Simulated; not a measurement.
# Stack of 1T-CoClI under 1T-PbSe2, upper layer turned by 180° in a perpendicular field, part 3 of 4

What dipole does a perpendicular field induce in the stack of 1T-CoClI under 1T-PbSe2, upper layer turned by 180°? A positive field points along +c.

Plane-wave DFT, PBE-D3(BJ), built-in PAW.

So far. Step 7 (Atoms held, field 0.25 V/Å): The dipole is 0.168 e·Å, 0.201 e·Å from its value without field.

### 8. Atoms held, field -0.25 V/Å

File input.yaml:

```yaml
crystal:
  lattice:
    - [3.8656303758, 0.0, 0.0]
    - [-1.9328151879, 3.3477341071, 0.0]
    - [0.0, 0.0, 27.08017798]
  atoms:
    - { symbol: I, position: [0.6666666667, 0.3333333333, 0.3323464124], spin: 0.19 }
    - { symbol: Co, position: [0.0, 0.0, 0.3920768867], spin: 2.39 }
    - { symbol: Cl, position: [0.3333333333, 0.6666666667, 0.4342868543], spin: 0.15 }
    - { symbol: Se, position: [0.6666666667, 0.3333333333, 0.5412203784] }
    - { symbol: Pb, position: [0.3333333333, 0.6666666667, 0.6042908204] }
    - { symbol: Se, position: [0.0, 0.0, 0.6676535876] }
magnetization:
  spin_polarized: true
kpoints:
  mp_grid: { grid: [18, 18, 1] }
  band_path:
    path: [[0, 0, 0], [0.5, 0, 0], [0.33333333, 0.33333333, 0], [0, 0, 0]]
    npoints: 16
hamiltonian:
  xc: pbe
  dispersion: d3bj
scf:
  occupations: { method: fermi_dirac, width: 0.02585 }
  convergence: { dr2_threshold: 1.0e-10 }
efield:
  axis: 3
  dipole_correction: true
  ramp_position: 0.9594
  ramp_width: 0.0742
  amplitude: -0.25
output:
  dos: { projected: true, e_range: [-6, 5] }
  bader: true
  write_potential: true
  write_density: true
  volumetric_format: npy
  elf: true
```

The run is started by

```
$ dft run input.yaml --threads 4 --pin off --max-ram 12288MiB --backend cpu --events-out ev --progress --plain --runs-dir out
```

Numbers of over 12 decimals in the logs are rounded to 6 here.

The program printed:

```text
[...]
Crystal: 6 atoms, lattice volume = 350.447 Å³
Basis set: ecut = 420 eV, 6895 PW (Γ)
Bands: 54, of which v1, the nominal top of the filled ones, is band 44 counted from 1 (43 counted from 0)
Symmetry: 6 space group operations
k-points: 37 of 324 (time reversal used)
[...]
Starting moments: Σ|m| = 2.73 μB on 3 of 6 sites
[...]
--- Bader charges: 6 sites ---
  site symbol  charge [e]  shift [e]    m [muB]
     0      I     -0.3102     0.0020     0.3294
     1     Co      0.8989     0.0047     2.4419
     2     Cl     -0.5906     0.0027     0.1841
     3     Se     -0.4620     0.0000     0.0062
     4     Pb      0.9646     0.0000     0.0009
     5     Se     -0.5006     0.0000     0.0050
  estimated error of the sums over rays = 5.4e-4 e
[key lines of the parts left out:]
SCF converged after 17 iterations
Magnetization: 2.9674 μB (44.9837 up, 42.0163 down)
Free energy (F): -36565.402853 eV
Fermi energy:    0.357539 eV
Dipole field:    D = -0.120656 V/Å  (p = -0.233673 e·Å, saw-weighted, corrected)
```

The job ended after 1.9 min (4 threads of Arm Neoverse V1, shared host; peak memory 1.8 GiB; 7.5 min of CPU time).

The dipole is -0.234 e·Å, -0.201 e·Å from its value without field.

### 9. Response, atoms held

This step: plane-wave DFT, PBE-D3(BJ), built-in PAW; response to a field along the normal, atoms held.

The dipoles give the slope, and the difference of two potentials shows where the field is screened.

This step gave:

* equivalent conductor thickness p/(ε₀AE): 11.23 Å
* distance between the outer atoms: 9.080 Å

The dipole of the cell by applied field:

| applied field (V/Å) | dipole of the cell (e·Å) |
| --- | --- |
| -0.250 | -0.234 |
| -0.030 | -0.0569 |
| 0.000 | -0.0328 |
| 0.030 | -0.00875 |
| 0.150 | 0.0876 |
| 0.250 | 0.168 |

Table of total moment by applied field:

| applied field (V/Å) | total moment (μB) |
| --- | --- |
| -0.250 | 2.97 |
| -0.030 | 2.97 |
| 0.000 | 2.97 |
| 0.030 | 2.97 |
| 0.150 | 2.96 |
| 0.250 | 2.96 |

Local field over the applied field, running mean. From the potentials at -0.03 and 0.03 V/Å; running mean over 2.5 Å. The local field over applied field by z:

| z (Å) | local field over applied field |
| --- | --- |
| 4.5 | 0.998 |
| 5.0 | 0.995 |
| 5.5 | 0.984 |
| 6.0 | 0.956 |
| 6.5 | 0.890 |
| 7.0 | 0.770 |
| 7.5 | 0.610 |
| 8.0 | 0.433 |
| 8.5 | 0.263 |
| 9.0 | 0.132 |
| 9.5 | 0.0663 |
| 10.0 | 0.0358 |
| 10.5 | 0.0273 |
| 11.0 | 0.0287 |
| 11.5 | 0.0296 |
| 12.0 | 0.0247 |
| 12.5 | 0.0237 |
| 13.0 | 0.0203 |
| 13.5 | 0.0170 |
| 14.0 | 0.0135 |
| 14.5 | 0.00955 |
| 15.0 | 0.0109 |
| 15.5 | 0.0153 |
| 16.0 | 0.0133 |
| 16.5 | 0.00870 |
| 17.0 | 0.0169 |
| 17.5 | 0.0467 |
| 18.0 | 0.127 |
| 18.5 | 0.270 |
| 19.0 | 0.448 |
| 19.5 | 0.628 |
| 20.0 | 0.788 |
| 20.5 | 0.902 |
| 21.0 | 0.961 |
| 21.5 | 0.986 |
| 22.0 | 0.995 |
| 22.5 | 0.998 |

Electrons, planar mean, per unit field. Table of induced electron density by z:

| z (Å) | induced electron density (e/Å³ per V/Å) |
| --- | --- |
| 4.5 | 7.0e-6 |
| 5.0 | 2.3e-5 |
| 5.5 | 7.1e-5 |
| 6.0 | 2.1e-4 |
| 6.5 | 5.7e-4 |
| 7.0 | 0.00142 |
| 7.5 | 0.00280 |
| 8.0 | 0.00317 |
| 8.5 | 0.00142 |
| 9.0 | 0.00117 |
| 9.5 | 2.8e-4 |
| 10.0 | -6.1e-4 |
| 10.5 | 4.1e-4 |
| 11.0 | -2.2e-4 |
| 11.5 | 2.2e-4 |
| 12.0 | -6.2e-5 |
| 12.5 | -2.0e-4 |
| 13.0 | -4.9e-5 |
| 13.5 | 2.4e-4 |
| 14.0 | 2.8e-4 |
| 14.5 | -1.3e-4 |
| 15.0 | -7.8e-5 |
| 15.5 | -2.0e-4 |
| 16.0 | -1.2e-4 |
| 16.5 | 3.3e-4 |
| 17.0 | 4.8e-4 |
| 17.5 | -5.4e-4 |
| 18.0 | -0.00102 |
| 18.5 | -0.00185 |
| 19.0 | -0.00338 |
| 19.5 | -0.00262 |
| 20.0 | -0.00126 |
| 20.5 | -5.0e-4 |
| 21.0 | -1.8e-4 |
| 21.5 | -6.2e-5 |
| 22.0 | -2.0e-5 |
| 22.5 | -6.1e-6 |

By hand: between -0.03 and 0.03 V/Å the dipole changes by 0.04819 e·Å, a slope of 0.8031 e·Å²/V. A perfect conductor of thickness t has p = ε₀AEt, so t = 180.95 × 0.8031 / 12.941 = 11.23 Å (e/ε₀ = 180.95 V·Å, A in Å²).

The induced dipole is that of a conductor 11.23 Å thick.

### 10. Relaxing in the field, field 0.1 V/Å

This step: plane-wave DFT, PBE-D3(BJ), built-in PAW.

Now the atoms may follow the field. A weak field makes forces of meV/Å to tens of meV/Å, so the force tolerance is set well below the usual one.

input.yaml, as its differences from that of step 8:

```diff
@@ -15,6 +15,3 @@
 kpoints:
-  mp_grid: { grid: [18, 18, 1] }
-  band_path:
-    path: [[0, 0, 0], [0.5, 0, 0], [0.33333333, 0.33333333, 0], [0, 0, 0]]
-    npoints: 16
+  mp_grid: { grid: [12, 12, 1] }
 hamiltonian:
@@ -30,6 +27,7 @@
   ramp_width: 0.0742
-  amplitude: -0.25
+  amplitude: 0.1
+relax:
+  f_tol: 0.001
+  max_steps: 60
 output:
-  dos: { projected: true, e_range: [-6, 5] }
-  bader: true
   write_potential: true
@@ -37,2 +35 @@
   volumetric_format: npy
-  elf: true
```

The program printed:

```text
[...]
Crystal: 6 atoms, lattice volume = 350.447 Å³
Basis set: ecut = 420 eV, 6895 PW (Γ), exchange–correlation on 54×54×384 points (8 copies of the dense FFT grid, shifted against one another)
Bands: 54, of which v1, the nominal top of the filled ones, is band 44 counted from 1 (43 counted from 0)
Symmetry: 6 space group operations
k-points: 19 of 144 (time reversal used)
[...]
Starting moments: Σ|m| = 2.73 μB on 3 of 6 sites
[...]
SCF iter   1: F=—  HF=-36564.457488 eV  |F-HF|=—  |Δ(HF+E_count)|=         —  Δρ=1.37e-2 (↑1.37e-2 ↓1.21e-2)  dr2=3.01e0  dr2_m=2.71e-1  M=2.947 μB ∫|m|=2.952 μB  β_m=1.00  ethr=3.10e-3  p=0.081 e·Å  D=4.19e-2 V/Å  ΔV_dip=-1.13 eV  dr2_dipole=1.04e0  V_vac-E_F(+/−)=6.49/5.18 eV  ⟨swp⟩=10.2  Hψ=9810  notcnv=0  defer=1
[...]
SCF iter  22: F=-36565.370961 eV  HF=-36565.370961 eV  |F-HF|=8.15e-10  |Δ(HF+E_count)|=  5.46e-10  Δρ=6.11e-8 (↑2.66e-8 ↓6.11e-8)  dr2=2.23e-11  dr2_m=2.57e-12  M=2.963 μB ∫|m|=3.003 μB  ethr=1.00e-12  p=0.047 e·Å  D=2.45e-2 V/Å  ΔV_dip=-0.66 eV  dr2_dipole=2.23e-12  V_vac-E_F(+/−)=6.37/4.59 eV  ⟨swp⟩=5.0  Hψ=8692  notcnv=0
SCF 1 converged in 22 iterations: F = -36565.370961 eV  dr2 = 2.23e-11
[...]
relax step   1: F+E_penalty+E_count = -36565.37096134 eV  Δ(F+E_penalty+E_count) = +0.000e0 eV  max|allowed force component| = 2.257e-2 eV/Å  Δτ_max = 0.0000 Å  (22 SCF iters, accepted)
[...]
SCF iter  11: F=-36565.370971 eV  HF=-36565.370971 eV  |F-HF|=1.16e-10  |Δ(HF+E_count)|=   1.56e-9  Δρ=7.06e-8 (↑1.86e-8 ↓7.06e-8)  dr2=2.28e-11  dr2_m=3.35e-12  M=2.963 μB ∫|m|=3.003 μB  ethr=1.00e-12  p=0.048 e·Å  D=2.47e-2 V/Å  ΔV_dip=-0.67 eV  dr2_dipole=5.62e-12  V_vac-E_F(+/−)=6.36/4.59 eV  ⟨swp⟩=5.0  Hψ=8816  notcnv=0
SCF 2 converged in 11 iterations: F = -36565.370971 eV  dr2 = 2.28e-11
relax step   2: F+E_penalty+E_count = -36565.37097055 eV  Δ(F+E_penalty+E_count) = -9.216e-6 eV  max|allowed force component| = 2.276e-2 eV/Å  Δτ_max = 0.0061 Å  (11 SCF iters, accepted)
SCF iter   1: F=—  HF=-36565.370822 eV  |F-HF|=—  |Δ(HF+E_count)|=         —  Δρ=2.27e-4 (↑1.28e-4 ↓2.27e-4)  dr2=5.90e-5  dr2_m=5.53e-5  M=2.963 μB ∫|m|=3.003 μB  β_m=1.00  ethr=8.84e-7  p=0.048 e·Å  D=2.47e-2 V/Å  ΔV_dip=-0.67 eV  dr2_dipole=1.83e-6  V_vac-E_F(+/−)=6.36/4.59 eV  ⟨swp⟩=3.6  Hψ=4633  notcnv=0  defer=126
[...]
SCF iter  13: F=-36565.371024 eV  HF=-36565.371024 eV  |F-HF|=3.64e-11  |Δ(HF+E_count)|=  3.49e-10  Δρ=6.08e-8 (↑7.41e-9 ↓6.08e-8)  dr2=2.78e-11  dr2_m=3.16e-12  M=2.963 μB ∫|m|=3.003 μB  ethr=1.00e-12  p=0.048 e·Å  D=2.46e-2 V/Å  ΔV_dip=-0.67 eV  dr2_dipole=5.77e-12  V_vac-E_F(+/−)=6.37/4.59 eV  ⟨swp⟩=4.0  Hψ=8191  notcnv=0
SCF 3 converged in 13 iterations: F = -36565.371024 eV  dr2 = 2.78e-11
relax step   3: F+E_penalty+E_count = -36565.37102391 eV  Δ(F+E_penalty+E_count) = -5.336e-5 eV  max|allowed force component| = 4.075e-3 eV/Å  Δτ_max = 0.0046 Å  (13 SCF iters, accepted)
[...]
relax step   4: F+E_penalty+E_count = -36565.37102550 eV  Δ(F+E_penalty+E_count) = -1.594e-6 eV  max|allowed force component| = 2.328e-3 eV/Å  Δτ_max = 0.0021 Å  (10 SCF iters, accepted)
SCF iter   1: F=—  HF=-36565.370879 eV  |F-HF|=—  |Δ(HF+E_count)|=         —  Δρ=7.58e-5 (↑4.20e-5 ↓7.58e-5)  dr2=4.74e-6  dr2_m=6.36e-6  M=2.963 μB ∫|m|=3.003 μB  β_m=1.00  ethr=3.55e-8  p=0.048 e·Å  D=2.47e-2 V/Å  ΔV_dip=-0.67 eV  dr2_dipole=8.20e-8  V_vac-E_F(+/−)=6.37/4.59 eV  ⟨swp⟩=3.4  Hψ=4973  notcnv=0  defer=122
[...]
SCF iter   9: F=-36565.371027 eV  HF=-36565.371027 eV  |F-HF|=4.44e-10  |Δ(HF+E_count)|=  8.59e-10  Δρ=8.09e-8 (↑4.31e-8 ↓8.09e-8)  dr2=5.58e-11  dr2_m=4.14e-12  M=2.963 μB ∫|m|=3.003 μB  ethr=1.00e-12  p=0.048 e·Å  D=2.47e-2 V/Å  ΔV_dip=-0.67 eV  dr2_dipole=1.32e-11  V_vac-E_F(+/−)=6.37/4.59 eV  ⟨swp⟩=5.1  Hψ=9250  notcnv=0
SCF 5 converged in 9 iterations: F = -36565.371027 eV  dr2 = 5.58e-11
relax step   5: F+E_penalty+E_count = -36565.37102675 eV  Δ(F+E_penalty+E_count) = -1.246e-6 eV  max|allowed force component| = 9.398e-4 eV/Å  Δτ_max = 0.0010 Å  (9 SCF iters, accepted)
[...]
the band table was solved once a step of the walk had ended and its energy, with any forces and stress, was formed, with the checks that follow a solve (11563 applications of the Hamiltonian). They found nothing against the state; the energy, forces and stress were not computed again (output.eigenvalues in the input reference)
[...]
SCF converged after 9 iterations
Stability not checked: this state was not tested for a lower state beside it, because the mixer in use, unlike msr1, does not test its closes by its own steps (another_mixer; see scf.mixing.algorithm and scf.lower_state_search)
Magnetization: 2.9631 μB (44.9815 up, 42.0185 down)
Absolute magnetization: 3.0024 μB (∫|ρ↑−ρ↓|, with the PAW one-centre terms)
[...]
Per-site moments (μB) at R_I (Å): [(0.198104, 1.137828), (2.400664, 1.033918), (0.147933, 1.033918), (0.00428673, 1.159173), (0.000309539, 1.159173), (0.00390277, 1.160357)]
Free energy (F): -36565.371027 eV
[...]
Internal energy: -36565.365222 eV  (E = F + TS)
E sigma→0 (E₀):  -36565.368125 eV
Entropy (-TS):   -0.005804 eV (-0.967 meV/atom)
Fermi energy:    0.380255 eV
Dipole field:    D = 0.024681 V/Å  (p = 0.047800 e·Å, saw-weighted, corrected)
Work function:   not extracted (applied field tilts the vacuum); planar V_es + V_field profile in the machine report
[...]
--- Forces (eV/Å), atoms counted from 1 ---
  atom   1  I      0.00000000     0.00000000    -0.00056440
  atom   2  Co     0.00000000     0.00000000     0.00094046
  atom   3  Cl     0.00000000     0.00000000    -0.00028281
  atom   4  Se     0.00000000     0.00000000     0.00007303
  atom   5  Pb     0.00000000     0.00000000     0.00007293
  atom   6  Se     0.00000000     0.00000000    -0.00023547
  max |Σ_I F_I| component: 3.75e-6 eV/Å
--- Band table (eV; the first three rows and the last of 38) ---
  k-point 0 ↑: bands = [... 40 lower, -0.1262, 0.3328, 0.3328, 0.3805, 0.3805, 1.2093, 3.4921, 3.7791, ... 6 higher]
  k-point 1 ↑: bands = [... 40 lower, -0.2802, -0.0164, 0.0479, 0.2822, 0.3706, 1.5180, 3.8507, 4.0025, ... 6 higher]
  k-point 2 ↑: bands = [... 40 lower, -0.6259, -0.6192, -0.4403, 0.1580, 0.3158, 1.6734, 4.1062, 4.4706, ... 6 higher]
  k-point 18 ↓: bands = [... 40 lower, -0.1627, 0.0203, 0.4168, 1.0291, 1.2548, 1.6815, 4.8563, 4.9467, ... 6 higher]
--- Relaxed structure (5 steps of the walk, 5 accepted, 0 SCFs on fresh bases) ---
  F+E_penalty+E_count = -36565.37102675 eV   max|allowed force component| = 9.398e-4 eV/Å
  atoms:
    - { symbol: I, position: [0.666667, 0.333333, 0.332267] }
    - { symbol: Co, position: [0, 0, 0.392126] }
    - { symbol: Cl, position: [0.333333, 0.666667, 0.434251] }
    - { symbol: Se, position: [0.666667, 0.333333, 0.541297] }
    - { symbol: Pb, position: [0.333333, 0.666667, 0.604352] }
    - { symbol: Se, position: [0, 0, 0.667582] }
```

Wall time 1.9 min (4 threads); peak memory 1.2 GiB; 7.5 min of CPU time.

No atom moved by 0.005 Å in the relaxation.

This step gave:

- energy at zero smearing: -36565.3681 eV
- total moment: 2.963 μB
- site moments: 0.1981, 2.401, 0.1479, 0.004287, 3.10e-4, 0.003903 μB
- dipole along the normal: 0.04780 e·Å

The relaxation took 5 steps and lowered the energy by 6.5e-5 eV; the largest force on the free atoms ends at 9.4e-4 eV/Å.

The dipole is 0.0478 e·Å, 0.0806 e·Å from its value without field.

### 11. Field on, atoms free, field -0.1 V/Å

The opposite sign, again from the field-free geometry; the difference of the two cancels what relaxes without a field.

input.yaml, as its differences from that of step 10:

```diff
@@ -27,3 +27,3 @@
   ramp_width: 0.0742
-  amplitude: 0.1
+  amplitude: -0.1
 relax:
```

The program printed:

```text
[...]
Crystal: 6 atoms, lattice volume = 350.447 Å³
Basis set: ecut = 420 eV, 6895 PW (Γ), exchange–correlation on 54×54×384 points (8 copies of the dense FFT grid, shifted against one another)
Bands: 54, of which v1, the nominal top of the filled ones, is band 44 counted from 1 (43 counted from 0)
Symmetry: 6 space group operations
[...]
F+E_penalty+E_count = -36565.37760522 eV   max|allowed force component| = 7.242e-4 eV/Å
  atoms:
    - { symbol: I, position: [0.666667, 0.333333, 0.332347] }
    - { symbol: Co, position: [0, 0, 0.392071] }
    - { symbol: Cl, position: [0.333333, 0.666667, 0.434362] }
    - { symbol: Se, position: [0.666667, 0.333333, 0.541298] }
    - { symbol: Pb, position: [0.333333, 0.666667, 0.604258] }
    - { symbol: Se, position: [0, 0, 0.667539] }
[key lines of the parts left out:]
SCF converged after 8 iterations
Magnetization: 2.9667 μB (44.9833 up, 42.0167 down)
Free energy (F): -36565.377605 eV
Fermi energy:    0.370022 eV
Dipole field:    D = -0.058644 V/Å  (p = -0.113576 e·Å, saw-weighted, corrected)
```

Run time: 1.8 min. Hardware: 4 threads; peak memory 1.2 GiB.

Hardly anything moved in the relaxation; the energy changed by under 0.2 meV an atom.

Numbers from this step:

- energy at zero smearing: -36565.3750 eV
- total moment: 2.967 μB
- site moments: 0.1990, 2.403, 0.1479, 0.004150, 3.93e-4, 0.003937 μB
- dipole along the normal: -0.1136 e·Å

The relaxation took 5 steps and lowered the energy by 5.4e-5 eV; the largest force on the free atoms ends at 7.2e-4 eV/Å.

The dipole is -0.114 e·Å, -0.0807 e·Å from its value without field.

### 12. Response, atoms relaxed

This step: plane-wave DFT, PBE-D3(BJ), built-in PAW; response to a field along the normal, atoms relaxed.

The same analysis on the two relaxed runs holds the ionic part too; their mesh is coarser, so small differences from the held value can come from that.

Numbers from this step:

```yaml
equivalent_conductor_thickness_p_eps_0ae: 11.28 Å
distance_between_the_outer_atoms: 9.077 Å
```

Table of dipole of the cell by applied field:

| applied field (V/Å) | dipole of the cell (e·Å) |
| --- | --- |
| -0.1000 | -0.114 |
| 0.1000 | 0.0478 |

The total moment stays at 2.96 μB for applied field from -0.1 to 0.1 V/Å.

Local field over the applied field, running mean. From the potentials at -0.1 and 0.1 V/Å; running mean over 2.5 Å. The local field over applied field by z:

| z (Å) | local field over applied field |
| --- | --- |
| 4.5 | 0.998 |
| 5.0 | 0.994 |
| 5.5 | 0.983 |
| 6.0 | 0.951 |
| 6.5 | 0.870 |
| 7.0 | 0.735 |
| 7.5 | 0.620 |
| 8.0 | 0.433 |
| 8.5 | 0.322 |
| 9.0 | 0.192 |
| 9.5 | 0.0544 |
| 10.0 | -0.100 |
| 10.5 | -0.00876 |
| 11.0 | 0.0165 |
| 11.5 | -0.00579 |
| 12.0 | 0.0585 |
| 12.5 | 0.138 |
| 13.0 | 0.0520 |
| 13.5 | -0.0207 |
| 14.0 | 0.0425 |
| 14.5 | 0.0821 |
| 15.0 | 0.0158 |
| 15.5 | -0.0310 |
| 16.0 | -0.0658 |
| 16.5 | -0.0595 |
| 17.0 | -0.0730 |
| 17.5 | 0.0109 |
| 18.0 | 0.148 |
| 18.5 | 0.322 |
| 19.0 | 0.463 |
| 19.5 | 0.637 |
| 20.0 | 0.809 |
| 20.5 | 0.912 |
| 21.0 | 0.964 |
| 21.5 | 0.987 |
| 22.0 | 0.995 |
| 22.5 | 0.999 |

The induced electron density oscillates, so the rows of the table below give means over windows of 0.5 Å about each position, cut where the curve ends. Its maxima inside the range that stand out by 2 % of the span (Å: e/Å³ per V/Å): 8.60: 0.0239, 9.73: -0.00797, 10.86: 0.0325, 13.82: 2.6e-4, 16.78: 0.0143, 18.34: 0.0169. Its minima: 9.31: -0.0226, 10.30: -0.0272, 12.41: -0.00756, 15.94: -0.0148, 17.77: -0.0165, 19.32: -0.00228.

Electrons, planar mean, per unit field. Table of induced electron density by z; means over each step:

| z (Å) | induced electron density (e/Å³ per V/Å) |
| --- | --- |
| 4.5 | 7.6e-6 |
| 5.0 | 2.5e-5 |
| 5.5 | 7.9e-5 |
| 6.0 | 2.4e-4 |
| 6.5 | 6.6e-4 |
| 7.0 | 0.00174 |
| 7.5 | 0.00390 |
| 8.0 | 0.00676 |
| 8.5 | 0.0177 |
| 9.0 | 8.1e-4 |
| 9.5 | -0.0166 |
| 10.0 | -0.0134 |
| 10.5 | -0.0104 |
| 11.0 | 0.0244 |
| 11.5 | 0.00499 |
| 12.0 | -0.00194 |
| 12.5 | -0.00616 |
| 13.0 | -0.00203 |
| 13.5 | -8.8e-5 |
| 14.0 | 2.1e-4 |
| 14.5 | -3.1e-4 |
| 15.0 | -0.00186 |
| 15.5 | -0.00676 |
| 16.0 | -0.0124 |
| 16.5 | 0.00610 |
| 17.0 | 0.00973 |
| 17.5 | -0.00469 |
| 18.0 | -0.00508 |
| 18.5 | 0.00958 |
| 19.0 | -0.00122 |
| 19.5 | -0.00204 |
| 20.0 | -0.00115 |
| 20.5 | -5.0e-4 |
| 21.0 | -1.8e-4 |
| 21.5 | -6.4e-5 |
| 22.0 | -2.1e-5 |
| 22.5 | -6.4e-6 |

The induced dipole is that of a conductor 11.28 Å thick.

(Part 3 of 4 ends here.)

[Logs are printed without paths, hosts, clocks, repeated set-up lines and the standing remarks that a program may print on its own settings, such as how far it seeks lower states.]

[Hosts, paths, dates, database ids (printed as entryN), source tags and the programs' standing remarks are cut or masked in the printed files.]

[Maps of the electrostatic potential energy from the program leave out the sawtooth potential of an applied field or a dipole correction, so their vacuum need not be flat; planar profiles and work functions include it.]
